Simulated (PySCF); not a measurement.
Gas-phase reaction: InH3 + 2 Cl = InH2Cl + HCl

Computed with PySCF (xtb for GFN2) and rigid-rotor harmonic-oscillator thermochemistry at 1 bar. † marks an energy on the PBE0/def2-TZVP geometry and frequencies; other levels use their own. CCSD(T) freezes the core. Open shells (unrestricted): Cl (multiplicity 2, electronic degeneracy 6); the rest are closed-shell singlets. GFN2 has no spin-polarisation term. Spin-orbit splitting is ignored; it lowers the true energy and changes the entropy of Cl. In: scalar-relativistic def2 core potential, no spin-orbit coupling. InH3, InH2Cl: computed as isolated molecules; such fragments, hydroxides, amides, oligomers or adducts are transient or little studied in the gas. CCSD(T) isn't extrapolated to the basis-set limit; its ΔH°(298 K) is -490.0 kJ in def2-SVP and -526.0 kJ in def2-TZVPP. The harmonic model lacks anharmonicity and excited electronic states, which grow with temperature; levels with a mode under 35 cm⁻¹ are left out.

ΔH° and ΔS° at 298 K: BLYP/def2-TZVP† -519 kJ, -103 J/K; CCSD(T)/def2-SVP† -490 kJ, -103 J/K; GFN2-xTB -538 kJ, -101 J/K; HF/def2-TZVP† -396 kJ, -103 J/K; M06-2X/def2-TZVP† -555 kJ, -103 J/K.

**Question.** With the heat capacities included, give log10 K (1 bar) at 500, 800, 1000, 1200, 1400 K from BLYP/def2-TZVP†, CCSD(T)/def2-SVP†, GFN2-xTB, HF/def2-TZVP†, M06-2X/def2-TZVP†.

**Answer.** 
| T (K) | BLYP/def2-TZVP† | CCSD(T)/def2-SVP† | GFN2-xTB | HF/def2-TZVP† | M06-2X/def2-TZVP† |
|---|---|---|---|---|---|
| 500 | 48.8 | 45.8 | 50.9 | 36.0 | 52.6 |
| 800 | 28.4 | 26.6 | 29.7 | 20.4 | 30.8 |
| 1000 | 21.6 | 20.1 | 22.7 | 15.2 | 23.5 |
| 1200 | 17.1 | 15.8 | 18.0 | 11.7 | 18.6 |
| 1400 | 13.8 | 12.7 | 14.6 | 9.2 | 15.2 |
